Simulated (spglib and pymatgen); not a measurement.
A powder of YGa3NiGe is tetragonal.

Simulated powder pattern, Ag Kα, λ = 0.560885 Å (kinematic, ideal powder, no thermal factors, no anomalous dispersion; the 18 strongest lines at most, above 1 %, up to 2θ = 30°):

| 2θ (°) | I/Imax (%) |
|---|---|
| 11.14 | 14 |
| 12.07 | 67 |
| 12.08 | 21 |
| 13.36 | 26 |
| 13.47 | 93 |
| 15.22 | 48 |
| 15.32 | 100 |
| 16.59 | 9.6 |
| 17.22 | 14 |
| 19.56 | 11 |
| 20.38 | 32 |
| 21.69 | 14 |
| 21.73 | 36 |
| 24.08 | 12 |
| 24.93 | 20 |
| 25.59 | 16 |
| 25.66 | 28 |
| 26.64 | 17 |

Question: Index the lines and give the lattice centring and cell parameters.

Answer: Centring I, a = 4.207 Å, b = 4.207 Å, c = 24.116 Å, α = 90.00°, β = 90.00°, γ = 90.00°. Lines: 11.14° (112), 12.07° (114), 12.08° (107), 13.36° (0 0 10), 13.47° (116), 15.22° (118), 15.32° (200), 16.59° (1 0 11), 17.22° (1 1 10), 19.56° (217), 20.38° (2 0 10), 21.69° (1 1 14), 21.73° (220), 24.08° (1 1 16)+(1 0 17), 24.93° (314)+(307), 25.59° (2 2 10), 25.66° (316), 26.64° (318). The structure behind the pattern has space group I4mm (No. 107); the lines alone need not fix it.

Coordinates from mp-1216105 of the Materials Project (computed, not measured). Worked out with spglib and pymatgen to 0.01 Å.
